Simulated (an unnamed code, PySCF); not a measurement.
System: C2H2Cl2, charge 0, multiplicity 1. SMILES: C=C(Cl)Cl
Geometry from a B3LYP-D3(BJ)/def2-TZVP (unnamed code) optimisation:
```
C
C 1 1.3223
H 2 1.0798 1 120.43
H 2 1.0798 3 119.14 1 -180.00
Cl 1 1.7316 2 122.87 3 0.00
Cl 1 1.7316 2 122.87 3 -180.00
```
Charge 0, spin multiplicity 1.

Property: atomisation energy (electronic, to ground-state atoms), in kJ/mol. Correlated levels leave the core frozen unless marked. Open shells are spin-unrestricted. Spin-orbit coupling is left out. Non-relativistic. The coupled-cluster limit lacks core correlation, which all-electron functionals hold. Basis-set limits of correlation are two-point, X^-3; Hartree-Fock from the larger set. [CCSD(T)-MP2]/basis is that difference in the basis named.

```csv
level,program,atomisation energy (kJ/mol),minus last row
HF-D3(BJ)/def2-TZVPD,PySCF + dftd3,1634.7,-536.8
SVWN5/def2-TZVPD,unnamed code,2567.5,396.0
PBE/def2-TZVPD,unnamed code,2258.5,87.0
PBE0/def2-SVP,unnamed code,2206.2,34.7
PBE0/def2-TZVP,unnamed code,2198.3,26.8
PBE0/def2-QZVPP,unnamed code,2199.6,28.1
BHLYP-D4/def2-TZVPD,unnamed code + dftd4,2074.5,-97.0
HSE06/def2-TZVPD,unnamed code,2202.2,30.7
LC-wPBE-D4/def2-TZVPD,unnamed code + dftd4,2177.3,5.8
wB97X/def2-TZVPD,unnamed code,2168.5,-3.0
B2GP-PLYP-D4/def2-TZVPD,unnamed code + dftd4,2143.8,-27.7
PBE-QIDH/def2-TZVPD,unnamed code,2175.5,4.0
RPA@PBE/cc-pV(T+d)Z,unnamed code,1963.1,-208.4
SCS-MP2/cc-pV(D+d)Z,unnamed code,2009.2,-162.3
SCS-MP2/aug-cc-pV(T+d)Z,unnamed code,2150.9,-20.6
CCSD/6-31G,unnamed code,1745.8,-425.7
CCSD/aug-cc-pV(T+d)Z,unnamed code,2064.1,-107.4
CCSD(T)/6-31G,unnamed code,1765.3,-406.2
CCSD(T)/6-31G*,unnamed code,1986.5,-185.0
"RI-MP2/CBS(aug-cc-pV(T+d)Z,aug-cc-pV(Q+d)Z)+[CCSD(T)-MP2]/aug-cc-pV(T+d)Z",unnamed code,2174.7,3.2
"CCSD(T)/CBS(cc-pV(T+d)Z,cc-pV(Q+d)Z)",unnamed code,2171.5,0.0
```

The Hartree-Fock reference is unstable (checked in the largest basis), which strains HF and MP2.
